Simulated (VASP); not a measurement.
# VSe2: structure and properties in VASP, part 11 of 14

Aim: relax VSe2, then compute properties on the relaxed cell. The start is a computed cell from the Materials Project.

VASP 6.6.1, plane waves and PAW; the level of theory is named at each step.

Still holding for the runs below: The magnetic order comes from the search above, where another run lay slightly lower; longer or canted patterns were not tried. The cell is doubled for it, so bands and modes from the zone boundary of the chemical cell fold onto Γ and the labels are those of the larger cell.

So far. Step 11 (Total and projected DOS (PBEsol + U)): The finer mesh and the other smearing move the Fermi level by +0.04 eV from the 9×9×9 run, a small shift, which tests the Fermi level alone. Of the states within 0.3 eV of the Fermi level, the largest shares in the PAW spheres are Se p 37 % and V d 34 %. The rest lies in smaller channels or between the spheres. Step 12 (Zone-centre phonons (PBEsol + U)): The three acoustic modes lie within 0.2 cm⁻¹ of zero, and all others are real.

### Step 13. Volume scan with PBEsol + U, volume scale 0.94

Level of this step: PBEsol, DFT+U (V d 5 eV), spin-polarised from an antiferromagnetic start; plane waves and PAW (V_sv, Se) (VASP).

An equation of state needs energies on both sides of the minimum, all on one mesh and cutoff.

Contents of INCAR:

```
SYSTEM = VSe2
PREC = Accurate
ENCUT = 400
EDIFF = 1E-06
NELM = 100
ISMEAR = 0
SIGMA = 0.05
LREAL = .FALSE.
ALGO = Normal
GGA = PS
NBANDS = 34
ISPIN = 2
MAGMOM = 1.456 -1.456 0.068 -0.068 -0.068 0.068
LDAU = .TRUE.
LDAUTYPE = 2
LDAUL = 2 -1
LDAUU = 5 0
LDAUJ = 0 0
LDAUPRINT = 1
LASPH = .TRUE.
LMAXMIX = 4
LORBIT = 11
LWAVE = .FALSE.
LCHARG = .FALSE.
KPAR = 8
ISIF = 2
```

Contents of POSCAR:

```
VSe2
1.0
    6.8107898826     -0.0701549718      0.0346188784
    1.6723194767      2.8965423002      0.0000000000
    3.4364687048     -0.0530179316      6.0644617719
V Se
2 4
Direct
    0.0000000000      0.0000000000      0.0000000000
    0.5000000000      0.0000000000      0.0000000000
    0.7951114579      0.3302464100      0.7492842642
    0.2951114579      0.3302464100      0.7492842642
    0.7048885421      0.6697535900      0.2507157358
    0.2048885421      0.6697535900      0.2507157358
```

Contents of KPOINTS:

```
Automatic mesh
0
Gamma
9 9 9
0 0 0
```

The projector-augmented-wave data sets are V_sv and Se (PBE family, release 64).

Run with:

```console
$ mpirun -np 8 vasp_std
```

The program printed:

```text
[... set-up lines as in an earlier step ...]
 entering main loop
       N       E                     dE             d eps       ncg     rms          rms(c)
DAV:   1     0.438089654861E+03    0.43809E+03   -0.21977E+04 31760   0.116E+03
DAV:   2     0.419752814715E+00   -0.43767E+03   -0.41914E+03 31426   0.354E+02
DAV:   3    -0.353308559613E+02   -0.35751E+02   -0.34523E+02 35424   0.917E+01
DAV:   4    -0.362762426227E+02   -0.94539E+00   -0.94163E+00 33454   0.136E+01
DAV:   5    -0.362865816431E+02   -0.10339E-01   -0.10332E-01 33236   0.165E+00    0.301E+01
DAV:   6    -0.388057262961E+02   -0.25191E+01   -0.60994E+01 33658   0.637E+01    0.352E+01
DAV:   7    -0.300212411597E+02    0.87845E+01   -0.67927E+01 32600   0.665E+01    0.124E+01
DAV:   8    -0.292917315863E+02    0.72951E+00   -0.72982E+00 29490   0.139E+01    0.510E+00
DAV:   9    -0.295757423028E+02   -0.28401E+00   -0.21488E+00 30240   0.597E+00    0.310E+00
DAV:  10    -0.297574661215E+02   -0.18172E+00   -0.37321E-01 30654   0.347E+00    0.201E+00
DAV:  11    -0.298692383635E+02   -0.11177E+00   -0.11218E-01 30986   0.232E+00    0.104E+00
DAV:  12    -0.299087573335E+02   -0.39519E-01   -0.37239E-02 29940   0.122E+00    0.678E-01
DAV:  13    -0.299252480050E+02   -0.16491E-01   -0.17507E-02 29194   0.878E-01    0.433E-01
DAV:  14    -0.299305132425E+02   -0.52652E-02   -0.96256E-03 30686   0.686E-01    0.276E-01
DAV:  15    -0.299315504174E+02   -0.10372E-02   -0.14100E-03 31922   0.339E-01    0.130E-01
DAV:  16    -0.299321803860E+02   -0.62997E-03   -0.19480E-03 31764   0.330E-01    0.126E-01
DAV:  17    -0.299326673846E+02   -0.48700E-03   -0.54148E-04 32080   0.239E-01    0.723E-02
DAV:  18    -0.299327769601E+02   -0.10958E-03   -0.28147E-04 29624   0.942E-02    0.563E-02
DAV:  19    -0.299329617967E+02   -0.18484E-03   -0.60772E-04 29844   0.139E-01    0.374E-02
DAV:  20    -0.299331088242E+02   -0.14703E-03   -0.48267E-04 29076   0.123E-01    0.326E-02
DAV:  21    -0.299332313698E+02   -0.12255E-03   -0.57946E-04 30148   0.141E-01    0.232E-02
DAV:  22    -0.299332936490E+02   -0.62279E-04   -0.36013E-04 29084   0.103E-01    0.220E-02
DAV:  23    -0.299333284767E+02   -0.34828E-04   -0.21304E-04 29264   0.837E-02    0.193E-02
DAV:  24    -0.299333490054E+02   -0.20529E-04   -0.13563E-04 29616   0.666E-02    0.103E-02
DAV:  25    -0.299333548139E+02   -0.58085E-05   -0.30536E-05 29226   0.319E-02    0.401E-03
DAV:  26    -0.299333555325E+02   -0.71860E-06   -0.43653E-06 23800   0.122E-02
   1 F= -.29933356E+02 E0= -.29932718E+02  d E =-.127426E-02  mag=    -0.0000
```

The job ended after 3.3 min (8 MPI ranks of Intel Xeon 6975P-C (Granite Rapids), shared host; peak memory 6.8 GiB; 26 min of CPU time).

Parts of OUTCAR (step 13):

```text
   ENCUT  =  400.0 eV  29.40 Ry    5.42 a.u.  11.11  5.45 11.37*2*pi/ulx,y,z

   NELECT =      50.0000    total number of electrons

atom =   1  type =  1  l = 2

 onsite density matrix

spin component  1

  0.3503 -0.0633  0.1836 -0.0061 -0.0653
 -0.0633  0.3689 -0.0617 -0.0341 -0.0791
  0.1836 -0.0617  0.7525  0.1068 -0.1060
 -0.0061 -0.0341  0.1068  0.4082 -0.0633
 -0.0653 -0.0791 -0.1060 -0.0633  0.2749

spin component  2

  0.1403 -0.0004 -0.0126 -0.0994 -0.0010
 -0.0004  0.2393 -0.0015  0.0192 -0.0998
 -0.0126 -0.0015  0.0521  0.0026  0.0073
 -0.0994  0.0192  0.0026  0.2171 -0.0004
 -0.0010 -0.0998  0.0073 -0.0004  0.1391

 occupancies and eigenvectors

  o =  0.0470  v =  0.0000  0.0000  0.0000  0.0000  0.0000 -0.3129  0.1042 -0.9089 -0.1805  0.1806      0.0000  0.0000  0.0000  0.0000  0.0000  0.0000  0.0000  0.0000  0.0000  0.0000
  o =  0.0737  v =  0.0000  0.0000  0.0000  0.0000  0.0000  0.6270 -0.2758 -0.4142  0.4777 -0.3620      0.0000  0.0000  0.0000  0.0000  0.0000  0.0000  0.0000  0.0000  0.0000  0.0000
  o =  0.0798  v =  0.0000  0.0000  0.0000  0.0000  0.0000  0.4313  0.4382 -0.0000  0.2530  0.7470      0.0000  0.0000  0.0000  0.0000  0.0000  0.0000  0.0000  0.0000  0.0000  0.0000
  o =  0.1647  v = -0.4236 -0.4600  0.0000 -0.2656 -0.7337  0.0000  0.0000  0.0000  0.0000  0.0000      0.0000  0.0000  0.0000  0.0000  0.0000  0.0000  0.0000  0.0000  0.0000  0.0000
  o =  0.2783  v =  0.0000  0.0000  0.0000  0.0000  0.0000  0.5089  0.4038 -0.0484 -0.6995 -0.2938      0.0000  0.0000  0.0000  0.0000  0.0000  0.0000  0.0000  0.0000  0.0000  0.0000
  o =  0.2856  v =  0.7535 -0.1016 -0.4490  0.1760 -0.4351  0.0000  0.0000  0.0000  0.0000  0.0000      0.0000  0.0000  0.0000  0.0000  0.0000  0.0000  0.0000  0.0000  0.0000  0.0000
  o =  0.3091  v =  0.0000  0.0000  0.0000  0.0000  0.0000 -0.2530  0.7470 -0.0000  0.4313 -0.4382      0.0000  0.0000  0.0000  0.0000  0.0000  0.0000  0.0000  0.0000  0.0000  0.0000
  o =  0.3986  v = -0.2579 -0.4714 -0.1502  0.8164  0.1489  0.0000  0.0000  0.0000  0.0000  0.0000      0.0000  0.0000  0.0000  0.0000  0.0000  0.0000  0.0000  0.0000  0.0000  0.0000
  o =  0.4217  v =  0.2656 -0.7337 -0.0000 -0.4236  0.4600  0.0000  0.0000  0.0000  0.0000  0.0000      0.0000  0.0000  0.0000  0.0000  0.0000  0.0000  0.0000  0.0000  0.0000  0.0000
  o =  0.8841  v = -0.3401  0.1322 -0.8808 -0.2290  0.1964  0.0000  0.0000  0.0000  0.0000  0.0000      0.0000  0.0000  0.0000  0.0000  0.0000  0.0000  0.0000  0.0000  0.0000  0.0000

atom =   2  type =  1  l = 2

 onsite density matrix

spin component  1

spin component  2

 occupancies and eigenvectors

  o =  0.0470  v = -0.3129  0.1042 -0.9089 -0.1805  0.1806  0.0000  0.0000  0.0000  0.0000  0.0000      0.0000  0.0000  0.0000  0.0000  0.0000  0.0000  0.0000  0.0000  0.0000  0.0000
  o =  0.0737  v =  0.6270 -0.2758 -0.4142  0.4777 -0.3620  0.0000  0.0000  0.0000  0.0000  0.0000      0.0000  0.0000  0.0000  0.0000  0.0000  0.0000  0.0000  0.0000  0.0000  0.0000
  o =  0.0798  v =  0.4313  0.4382 -0.0000  0.2530  0.7470  0.0000  0.0000  0.0000  0.0000  0.0000      0.0000  0.0000  0.0000  0.0000  0.0000  0.0000  0.0000  0.0000  0.0000  0.0000
  o =  0.1647  v =  0.0000  0.0000  0.0000  0.0000  0.0000 -0.4236 -0.4600  0.0000 -0.2656 -0.7337      0.0000  0.0000  0.0000  0.0000  0.0000  0.0000  0.0000  0.0000  0.0000  0.0000
  o =  0.2783  v =  0.5089  0.4038 -0.0484 -0.6995 -0.2938  0.0000  0.0000  0.0000  0.0000  0.0000      0.0000  0.0000  0.0000  0.0000  0.0000  0.0000  0.0000  0.0000  0.0000  0.0000
  o =  0.2856  v =  0.0000  0.0000  0.0000  0.0000  0.0000  0.7535 -0.1016 -0.4490  0.1760 -0.4351      0.0000  0.0000  0.0000  0.0000  0.0000  0.0000  0.0000  0.0000  0.0000  0.0000
  o =  0.3091  v = -0.2530  0.7470 -0.0000  0.4313 -0.4382  0.0000  0.0000  0.0000  0.0000  0.0000      0.0000  0.0000  0.0000  0.0000  0.0000  0.0000  0.0000  0.0000  0.0000  0.0000
  o =  0.3986  v =  0.0000  0.0000  0.0000  0.0000  0.0000 -0.2579 -0.4714 -0.1502  0.8164  0.1489      0.0000  0.0000  0.0000  0.0000  0.0000  0.0000  0.0000  0.0000  0.0000  0.0000
  o =  0.4217  v =  0.0000  0.0000  0.0000  0.0000  0.0000  0.2656 -0.7337 -0.0000 -0.4236  0.4600      0.0000  0.0000  0.0000  0.0000  0.0000  0.0000  0.0000  0.0000  0.0000  0.0000
  o =  0.8841  v =  0.0000  0.0000  0.0000  0.0000  0.0000 -0.3401  0.1322 -0.8808 -0.2290  0.1964      0.0000  0.0000  0.0000  0.0000  0.0000  0.0000  0.0000  0.0000  0.0000  0.0000

 E-fermi :   5.2981

 spin component 1
 k-point     1 :       0.0000    0.0000    0.0000
  band No.  band energies     occupation
    ...
     20       3.5773      1.00000
     21       3.8171      1.00000
     22       4.4906      1.00000
     23       4.5863      1.00000
     24       5.2571      0.87720
     25       5.8193      0.00000
     26       6.0214      0.00000
     27       6.2248      0.00000
     28       6.4778      0.00000
     29       7.0257      0.00000
    ...

 k-point     2 :       0.1111   -0.0000    0.0000
  band No.  band energies     occupation
    ...
     20       3.4078      1.00000
     21       3.7181      1.00000
     22       4.4659      1.00000
     23       4.6289      1.00000
     24       5.2111      0.99310
     25       5.6233      0.00000
     26       5.7429      0.00000
     27       6.3288      0.00000
     28       6.5449      0.00000
     29       7.1083      0.00000
    ...

  Total        4.1950683      4.4280248      4.5045676      0.2017462      0.0645759     -0.1113043
  in kB       56.0094460     59.1197086     60.1416513      2.6935664      0.8621691     -1.4860530
  external PRESSURE =      58.4236019 kB  Pullay stress =       0.0000000 kB

 POSITION                                       TOTAL-FORCE (eV/Angst)
 -----------------------------------------------------------------------------------
      0.00000      0.00000      0.00000        -0.000000     -0.000000     -0.000000
      3.40539     -0.03508      0.01731        -0.000000     -0.000000     -0.000000
      8.54251      0.86107      4.57153         0.026349     -0.015213     -0.670563
      5.13711      0.89614      4.55422         0.026349     -0.015213     -0.670563
      6.78247      1.87723      1.54486        -0.026349      0.015213      0.670563
      3.37707      1.91230      1.52755        -0.026349      0.015213      0.670563
 -----------------------------------------------------------------------------------
    total drift:                                0.000000      0.000000      0.000000

  FREE ENERGIE OF THE ION-ELECTRON SYSTEM (eV)
  ---------------------------------------------------
  free  energy   TOTEN  =       -29.9333555325 eV

  energy  without entropy=      -29.9320812692  energy(sigma->0) =      -29.93271840

 magnetization (x)
# of ion       s       p       d       tot
------------------------------------------
    1        0.012   0.012   1.361   1.386
    2       -0.012  -0.012  -1.361  -1.386
    3        0.002   0.057  -0.003   0.056
    4       -0.002  -0.057   0.003  -0.056
    5       -0.002  -0.057   0.003  -0.056
    6        0.002   0.057  -0.003   0.056
--------------------------------------------------
tot          0.000   0.000   0.000   0.000

[... 3 parts as in an earlier step ...]

[... 13 further parts left out ...]
```

The scan keeps the cell's shape and the fractional positions fixed.

Numbers from this step:

| Property | Result |
| --- | --- |
| SCF cycles | 26 |
| irreducible k-points | 205 |
| free energy (TOTEN) | -29.93 eV |
| energy at zero smearing | -29.93 eV |
| Fermi energy | 5.298 eV |
| pressure | 5.842 GPa |

Spin moment in the PAW sphere by atom:

| atom | spin moment in the PAW sphere (μB) |
| --- | --- |
| V1 | 1.39 |
| V2 | -1.39 |
| Se3 | 0.06 |
| Se4 | -0.06 |
| Se5 | -0.06 |
| Se6 | 0.06 |

Force by atom:

| atom | x (eV/Å) | y (eV/Å) | z (eV/Å) | size |
| --- | --- | --- | --- | --- |
| V1 | 0.000 | 0.000 | 0.000 | 0.000 |
| V2 | 0.000 | 0.000 | 0.000 | 0.000 |
| Se3 | 0.026 | -0.015 | -0.671 | 0.671 |
| Se4 | 0.026 | -0.015 | -0.671 | 0.671 |
| Se5 | -0.026 | 0.015 | 0.671 | 0.671 |
| Se6 | -0.026 | 0.015 | 0.671 | 0.671 |

The pressure here is 5.84 GPa.

(Continued in part 12 of 14.)

[Lines on the potential files, build, host, timing and source positions are cut from VASP's logs without a mark.]

[Logs are printed without paths, hosts, clocks, repeated set-up lines and the standing remarks that a program may print on its own settings, such as how far it seeks lower states.]

[Hosts, paths, dates, database ids (printed as entryN), source tags and the programs' standing remarks are cut or masked in the printed files.]

[A measured line is paired with the nearest computed mode of its activity, which favours agreement.]

[In band tables of VASP the shares of atoms and orbitals are scaled to a sum of 1 inside the atoms' spheres.]
